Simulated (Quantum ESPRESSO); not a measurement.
# A self-consistent single point of Sc6NiTe2 (P-62m, 9 atoms in the cell) with Quantum ESPRESSO

Method: PBEsol, PSlibrary ultrasoft (PBE) pseudopotentials (plane waves; Quantum ESPRESSO).

Input as run:

```fortran
&control
 calculation = 'scf',
 prefix = 'Sc6NiTe2',
 outdir = './work',
 pseudo_dir = './',
 tprnfor = .true.,
 tstress = .true.,
/
&system
 ibrav = 0,
 nat = 9,
 ntyp = 3,
 ecutwfc = 55,
 ecutrho = 440,
 occupations = 'smearing',
 smearing = 'cold',
 degauss = 0.0099958,
 nspin = 2,
 starting_magnetization(2) = 0.200,
 input_dft = 'pbesol',
/
&electrons
 conv_thr = 1e-10,
 mixing_beta = 0.3,
/
ATOMIC_SPECIES
Sc    44.9559  Sc.pbe-spn-rrkjus_psl.1.0.0.UPF
Ni    58.6934  Ni.pbe-n-rrkjus_psl.1.0.0.UPF
Te   127.6000  Te.pbe-n-rrkjus_psl.1.0.0.UPF
CELL_PARAMETERS bohr
  14.6581143393     0.0000000000     0.0000000000
  -7.3290571697    12.6942993895     0.0000000000
   0.0000000000     0.0000000000     7.1059371464
ATOMIC_POSITIONS crystal
Sc    0.2366200000    0.0000000000    0.5000000000
Sc    0.7633800000    0.7633800000    0.5000000000
Sc    0.0000000000    0.2366200000    0.5000000000
Sc    0.6083300000    0.0000000000    0.0000000000
Sc    0.3916700000    0.3916700000    0.0000000000
Sc    0.0000000000    0.6083300000    0.0000000000
Ni    0.0000000000    0.0000000000    0.0000000000
Te    0.3333333333    0.6666666667    0.5000000000
Te    0.6666666667    0.3333333333    0.5000000000
K_POINTS automatic
5 5 9  0 0 0
```

Output, abridged:

```
     file Sc.pbe-spn-rrkjus_psl.1.0.0.UPF: wavefunction(s)  3S 3P renormalized
     file Ni.pbe-n-rrkjus_psl.1.0.0.UPF: wavefunction(s)  3D renormalized
     file Te.pbe-n-rrkjus_psl.1.0.0.UPF: wavefunction(s)  5S renormalized

     Message from routine setup:
     using ibrav=0 with symmetry is DISCOURAGED, use correct ibrav instead
     G-vector sticks info
     --------------------
     sticks:   dense  smooth     PW     G-vecs:    dense   smooth      PW
     Sum        6505    3253    925               206183    72897   11021

     bravais-lattice index     =            0
     lattice parameter (alat)  =      14.6581  a.u.
     unit-cell volume          =    1322.2336 (a.u.)^3
     number of atoms/cell      =            9
     number of atomic types    =            3
     number of electrons       =        88.00
     number of Kohn-Sham states=           53
     kinetic-energy cutoff     =      55.0000  Ry
     charge density cutoff     =     440.0000  Ry
     scf convergence threshold =      1.0E-10
     mixing beta               =       0.3000
     number of iterations used =            8  plain     mixing
     Exchange-correlation= PBESOL
                           (   1   4  10   8   0   0   0)

     crystal axes: (cart. coord. in units of alat)
               a(1) = (   1.000000   0.000000   0.000000 )
               a(2) = (  -0.500000   0.866025   0.000000 )
               a(3) = (   0.000000   0.000000   0.484778 )

     reciprocal axes: (cart. coord. in units 2 pi/alat)
               b(1) = (  1.000000  0.577350 -0.000000 )
               b(2) = (  0.000000  1.154701  0.000000 )
               b(3) = (  0.000000 -0.000000  2.062798 )

     ./Sc.pbe-spn-rrkjus_psl.1.0.0.UPF
     Pseudo is Ultrasoft + core correction, Zval = 11.0
     Using radial grid of 1173 points,  6 beta functions with:
     Q(r) pseudized with 0 coefficients

     ./Ni.pbe-n-rrkjus_psl.1.0.0.UPF
   [... lines left out ...]
         2        Sc     tau(   2) = (   0.3816900   0.6611065   0.2423892  )
         3        Sc     tau(   3) = (  -0.1183100   0.2049189   0.2423892  )
         4        Sc     tau(   4) = (   0.6083300   0.0000000   0.0000000  )
         5        Sc     tau(   5) = (   0.1958350   0.3391962   0.0000000  )
         6        Sc     tau(   6) = (  -0.3041650   0.5268292   0.0000000  )
         7        Ni     tau(   7) = (   0.0000000   0.0000000   0.0000000  )
         8        Te     tau(   8) = (  -0.0000000   0.5773503   0.2423892  )
         9        Te     tau(   9) = (   0.5000000   0.2886751   0.2423892  )

     number of k points=    25  Marzari-Vanderbilt smearing, width (Ry)=  0.0100
                       cart. coord. in units 2pi/alat
        k(    1) = (   0.0000000   0.0000000   0.0000000), wk =   0.0044444
        k(    2) = (   0.0000000   0.0000000   0.2291998), wk =   0.0088889
        k(    3) = (   0.0000000   0.0000000   0.4583996), wk =   0.0088889
   [... 22 lines left out ...]

     Dense  grid:   206183 G-vectors     FFT dimensions: ( 100, 100,  48)

     Smooth grid:    72897 G-vectors     FFT dimensions: (  72,  72,  36)

     Initial potential from superposition of free atoms

     starting charge      87.9843, renormalised to      88.0000
     Self-consistent Calculation

     iteration #  1     ecut=    55.00 Ry     beta= 0.30
     Davidson diagonalization with overlap
     ethr =  1.00E-02,  avg # of iterations =  2.1

     total energy              =    -742.13844435 Ry
     estimated scf accuracy    <       2.94213955 Ry

     total magnetization       =     0.58 Bohr mag/cell
     absolute magnetization    =     0.59 Bohr mag/cell

     iteration #  2     ecut=    55.00 Ry     beta= 0.30
     Davidson diagonalization with overlap
     ethr =  3.34E-03,  avg # of iterations =  5.7

     total energy              =    -740.60210769 Ry
     estimated scf accuracy    <      56.10704984 Ry

     total magnetization       =     0.46 Bohr mag/cell
     absolute magnetization    =     0.48 Bohr mag/cell

     iteration #  3     ecut=    55.00 Ry     beta= 0.30
     Davidson diagonalization with overlap
     ethr =  3.34E-03,  avg # of iterations =  4.7

     total energy              =    -743.50376623 Ry
     estimated scf accuracy    <       0.53358599 Ry

   [... lines left out ...]
     Davidson diagonalization with overlap
     ethr =  3.33E-13,  avg # of iterations =  6.1

     total energy              =    -743.54503269 Ry
     estimated scf accuracy    <          5.9E-10 Ry

     total magnetization       =    -0.00 Bohr mag/cell
     absolute magnetization    =     0.00 Bohr mag/cell

     iteration # 38     ecut=    55.00 Ry     beta= 0.30
     Davidson diagonalization with overlap
     ethr =  3.33E-13,  avg # of iterations =  8.5

     Magnetic moment per site  (integrated on atomic sphere of radius R)
     atom   1 (R=0.140)  charge=  8.9062  magn= -0.0000
     atom   2 (R=0.140)  charge=  8.9062  magn= -0.0000
     atom   3 (R=0.140)  charge=  8.9062  magn= -0.0000
     atom   4 (R=0.140)  charge=  8.8732  magn= -0.0001
     atom   5 (R=0.140)  charge=  8.8732  magn= -0.0001
     atom   6 (R=0.140)  charge=  8.8732  magn= -0.0001
     atom   7 (R=0.140)  charge=  8.9983  magn= -0.0001
     atom   8 (R=0.161)  charge=  4.1127  magn= -0.0000
     atom   9 (R=0.161)  charge=  4.1127  magn= -0.0000
     End of self-consistent calculation

 ------ SPIN UP ------------

          k = 0.0000 0.0000 0.0000 (  9125 PWs)   bands (ev):

   -39.0492 -39.0460 -39.0460 -38.6653 -38.6458 -38.6458 -17.8259 -17.7838
   -17.7838 -17.7125 -17.6967 -17.6967 -17.6902 -17.6902 -17.6865 -17.4583
   -17.3888 -17.3888 -17.2970 -17.2764 -17.2764 -17.2726 -17.2643 -17.2643
    -2.1902  -1.6896   5.1353   5.1353   5.9330   6.2162   6.2162   7.8035
     8.2705   8.3886   8.3886   8.4371   8.4371   8.8259   8.8259   8.8443
     9.5569  10.6985  10.6985  11.3012  11.3905  11.3905  11.3997  11.5280
    11.5280  11.8520  11.8520  12.0470  12.0494

          k = 0.0000 0.0000 0.2292 (  9143 PWs)   bands (ev):

   -39.0486 -39.0456 -39.0456 -38.6651 -38.6455 -38.6455 -17.8225 -17.7835
   -17.7835 -17.7198 -17.7101 -17.7101 -17.6856 -17.6856 -17.6823 -17.4602
   -17.3858 -17.3858 -17.2988 -17.2800 -17.2791 -17.2791 -17.2664 -17.2664
    -2.1064  -1.6384   5.2348   5.2348   6.0487   6.2578   6.2578   7.6942
     7.8511   8.1699   8.3392   8.3392   8.4462   8.4462   8.9921   8.9921
     9.7822  10.5987  10.5987  11.1069  11.1069  11.2221  11.4863  11.4863
    11.5255  11.8285  11.8285  11.8781  12.0404

   [... 23 blocks of this kind left out ...]

 ------ SPIN DOWN ----------

          k = 0.0000 0.0000 0.0000 (  9125 PWs)   bands (ev):

   -39.0493 -39.0460 -39.0460 -38.6654 -38.6459 -38.6459 -17.8260 -17.7838
   -17.7838 -17.7126 -17.6968 -17.6968 -17.6903 -17.6903 -17.6865 -17.4584
   -17.3888 -17.3888 -17.2971 -17.2764 -17.2764 -17.2727 -17.2644 -17.2644
    -2.1902  -1.6896   5.1353   5.1353   5.9329   6.2162   6.2162   7.8034
     8.2705   8.3886   8.3886   8.4371   8.4371   8.8258   8.8258   8.8443
     9.5568  10.6984  10.6984  11.3012  11.3904  11.3904  11.3997  11.5279
    11.5279  11.8519  11.8519  12.0488  12.0494

          k = 0.0000 0.0000 0.2292 (  9143 PWs)   bands (ev):

   -39.0486 -39.0456 -39.0456 -38.6652 -38.6455 -38.6455 -17.8226 -17.7835
   -17.7835 -17.7199 -17.7101 -17.7101 -17.6856 -17.6856 -17.6824 -17.4603
   -17.3859 -17.3859 -17.2988 -17.2800 -17.2792 -17.2792 -17.2664 -17.2664
   [... lines left out ...]
     the Fermi energy is    10.5542 ev
!    total energy              =    -743.54503269 Ry
   [... lines left out ...]
     xc contribution           =    -178.11226161 Ry
     ewald contribution        =    -464.91715831 Ry

     total magnetization       =    -0.00 Bohr mag/cell
     absolute magnetization    =     0.00 Bohr mag/cell

     convergence has been achieved in  38 iterations

     Forces acting on atoms (cartesian axes, Ry/au):

     atom    1 type  1   force =    -0.00067214   -0.00000000    0.00000000
     atom    2 type  1   force =     0.00033607    0.00058209   -0.00000000
     atom    3 type  1   force =     0.00033607   -0.00058209   -0.00000000
     atom    4 type  1   force =    -0.00019006   -0.00000000    0.00000000
     atom    5 type  1   force =     0.00009503    0.00016460    0.00000000
     atom    6 type  1   force =     0.00009503   -0.00016460    0.00000000
     atom    7 type  2   force =     0.00000000    0.00000000    0.00000000
     atom    8 type  3   force =     0.00000000   -0.00000000    0.00000000
     atom    9 type  3   force =    -0.00000000   -0.00000000    0.00000000

     Total force =     0.001210     Total SCF correction =     0.000009

          total   stress  (Ry/bohr**3)                   (kbar)     P=      -33.52
  -0.00021447  -0.00000000   0.00000000          -31.55       -0.00        0.00
  -0.00000000  -0.00021447   0.00000000           -0.00      -31.55        0.00
   0.00000000   0.00000000  -0.00025457            0.00        0.00      -37.45

   JOB DONE.
```

The run converged in 38 iterations.

The starting cell comes from a database of computed structures (which also holds hypothetical and non-ambient phases and stackings), without a prior relaxation at this level. The starting moments vanished: the run ended non-magnetic, which need not be the lowest state. With a pressure of about -3 GPa the cell is away from its equilibrium volume at this level.

Cost on one core of a shared machine: roughly 50 min.
